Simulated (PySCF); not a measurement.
BrH3O3Si, SMILES O[Si](O)(O)Br. The structure is a stationary point at PBE-D3(BJ)/def2-SVP. The values are those of a single conformer.

Computed equilibrium geometry at PBE-D3(BJ)/def2-SVP (PySCF confirms it by a frequency run) as bond lengths and angles (one conformer of several):
Atoms: O1 Si2 O3 O4 Br5 H6 H7 H8. Bonds (Å): O1–Si2 1.655, O1–H6 0.973, Si2–O3 1.655, Si2–O4 1.655, Si2–Br5 2.257, O3–H7 0.973, O4–H8 0.973. Angles (°): Si2–O1–H6 115.3, O1–Si2–O3 109.5, O1–Si2–O4 109.4, O1–Si2–Br5 109.5, O3–Si2–O4 109.4, O3–Si2–Br5 109.5, O4–Si2–Br5 109.5, Si2–O3–H7 115.3, Si2–O4–H8 115.3.
